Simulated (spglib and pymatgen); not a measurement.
MoBr3O in P2₁/c

Space group P2₁/c (No. 14); a = 3.9243 Å, b = 11.7434 Å, c = 12.3452 Å, α = 90.00°, β = 108.04°, γ = 90.00°

```tsv
atom	site	symmetry	x	y	z
Mo	4e	1	0.2031	0.6167	0.6167
Br	4e	1	0.6826	0.3931	0.1781
Br	4e	1	0.1063	0.6783	0.1069
Br	4e	1	0.1020	0.1053	0.1055
O	4e	1	0.3704	0.3899	0.3901
```

Task: Describe the stacking of atomic layers parallel to (100) and the surface mesh of an ideal cut.

Result: Surface mesh 11.743 Å × 12.345 Å, angle 90.0°, area 144.97 Å². The stacking repeats (up to a lateral shift) every 3.732 Å. Layers (atoms within 0.1 Å grouped), per mesh:

| layer | height (Å) | atoms | gap to next (Å) |
|---|---|---|---|
| 1 | 0.00 | O2 | 0.20 |
| 2 | 0.20 | Br2 | 0.43 |
| 3 | 0.62 | Mo2 | 0.37 |
| 4 | 0.99 | Br4 | 0.78 |
| 5 | 1.77 | Br4 | 0.37 |
| 6 | 2.14 | Mo2 | 0.43 |
| 7 | 2.57 | Br2 | 0.20 |
| 8 | 2.76 | O2 | 0.97 |

Structure: Materials Project mp-1221539, relaxed with DFT. Worked out with spglib and pymatgen to 0.01 Å.
